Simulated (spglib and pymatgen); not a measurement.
## TeHO3: one structure

Space group Pna2₁ (No. 33); a = 11.985 Å, b = 8.328 Å, c = 4.835 Å, α = β = γ = 90.00°

```csv
atom,site,symmetry,x,y,z
Te,4a,1,0.3880,0.4641,0.0007
Te,4a,1,0.0614,0.3578,0.8554
H,4a,1,0.2297,0.0616,0.0940
H,4a,1,0.2919,0.3174,0.3940
O,4a,1,0.2389,0.9819,0.2415
O,4a,1,0.0427,0.4498,0.4994
O,4a,1,0.1516,0.1535,0.6994
O,4a,1,0.0173,0.0933,0.2408
O,4a,1,0.0755,0.7677,0.2955
O,4a,1,0.2777,0.3337,0.1957
```

Primitive lattice vectors (Å):
```
11.9846   0.0000   0.0000
 0.0000   8.3279   0.0000
 0.0000   0.0000   4.8350
```

Question: Give the reciprocal lattice vectors (with 2π) and the volume of the Brillouin zone.

Answer: rows in 1/Å:
```
0.5243  0.0000  0.0000
0.0000  0.7545  0.0000
0.0000  0.0000  1.2995
```

Zone volume 0.5140 Å⁻³.

Question: How many irreducible k-points remain of a Γ-centred 2×4×6 mesh, with time reversal?

Answer: 24 of 48.

The structure is the DFT-relaxed one (GGA, GGA+U or r2SCAN) of Materials Project entry mp-625630. Analysis: spglib and pymatgen, 0.01 Å.
